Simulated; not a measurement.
**Convergence test for MgAg2Sb2O6 (P1, 11 atoms in the cell)**

```
MgAg2(SbO3)2
1.0
    2.81129     1.62310     5.97326
   -2.81129     1.62310     5.97326
    0.00000    -3.24620     5.97326
Mg Ag Sb O
1 2 2 6
Direct
  0.50737   0.49217   0.49207
  0.34081   0.35468   0.32004
  0.65749   0.64609   0.68471
  0.15502   0.11767   0.16328
  0.84956   0.82867   0.84925
  0.76248   0.47872   0.09960
  0.22925   0.53821   0.92395
  0.09713   0.76717   0.45861
  0.89874   0.26212   0.51338
  0.46425   0.09493   0.76836
  0.53791   0.91958   0.22674
```

Computed with PBEsol, default PAW files made with PBE (plane waves).

The starting cell comes from a database of computed structures (which also holds hypothetical and non-ambient phases and stackings), without a prior relaxation at this level. Its atoms were displaced at random from the sites of space group no. 148. In the base run, with a pressure of about -4 GPa the cell is away from its equilibrium volume at this level. In the base run, forces exceed 1 eV/Å. The program's pressure includes its estimate of the finite-basis (Pulay) stress. The run gives no clean gap (levels at the Fermi energy touch, overlap or are partly filled at this smearing), which alone does not show that the compound is a metal.

Held fixed: kpoints.mp_grid.grid = 4 4 4; hamiltonian.xc = pbesol; hamiltonian.pseudopotentials = {kind: paw} (the program's default PAW files); scf.occupations.method = gaussian; scf.occupations.width = 0.136 eV.

One setting was refined from run 1 to run 12; energies are per atom, relative to the last run.

```csv
run,ΔF (meV/atom),pressure (GPa),largest force (eV/Å),uncorrected pressure (GPa),plane waves,iterations,rough core time (s)
1,19738.5,10.75,4.649,-789.74,793,10,20
2,5229.5,1.16,5.248,-259.42,1155,11,20
3,1426.8,-4.56,4.178,-86.57,1461,10,20
4,335.1,-4.23,3.589,-26.97,1895,9,40
5,91.1,-3.74,3.570,-11.07,2297,9,30
6,19.5,-3.69,3.569,-5.56,2749,9,30
7,4.7,-3.69,3.568,-4.20,3223,9,40
8,0.77,-3.69,3.569,-3.72,3963,9,20
9,0.52,-3.69,3.568,-3.70,4715,9,40
10,0.26,-3.69,3.568,-3.70,5887,9,50
11,0.16,-3.69,3.568,-3.70,7365,9,60
12,0.00,-3.69,3.567,-3.71,8999,9,80
```

Task: Which keyword was swept?

Result: Several could match; the one computed here: basis.ecutwfc, over 170 eV, 210 eV, 250 eV, 295 eV, 335 eV, 380 eV, 420 eV, 485 eV, 545 eV, 630 eV, 735 eV, 840 eV.

Keys are those of the program.
